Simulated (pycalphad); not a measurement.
Phase fractions of Mg-1.107Zn-2.202Cu (wt.%)

CALPHAD calculation (pycalphad, COST 507 light-alloy database (1999)), 1 atm. The data set is of 1999 and partly superseded. Amounts are mole fractions of atoms. Diffusion is slow at the low end, where real alloys seldom reach equilibrium.

```csv
T (°C),liquid,hcp,CUMG2,LAVES_C15
652,1.000,-,-,-
627,0.443,0.557,-,-
602,0.205,0.795,-,-
577,0.132,0.868,-,-
552,0.098,0.902,-,-
527,0.078,0.922,-,-
502,0.066,0.934,-,-
477,0.057,0.943,-,-
452,0.009,0.970,0.021,-
427,-,0.975,0.025,-
402,-,0.975,0.025,-
377,-,0.975,0.024,0.001
352,-,0.974,0.023,0.003
327,-,0.974,0.022,0.004
302,-,0.974,0.021,0.005
277,-,0.974,0.020,0.006
252,-,0.974,0.019,0.007
227,-,0.974,0.018,0.008
202,-,0.974,0.017,0.009
177,-,0.974,0.017,0.009
152,-,0.974,0.017,0.010
127,-,0.973,0.016,0.010
102,-,0.973,0.016,0.011
77,-,0.973,0.016,0.011
```

Database names, with the compositions (at.%) that they take in these runs: CUMG2: Mg 67 Cu 33; LAVES_C15: Zn 33-36 Mg 33 Cu 30-34.
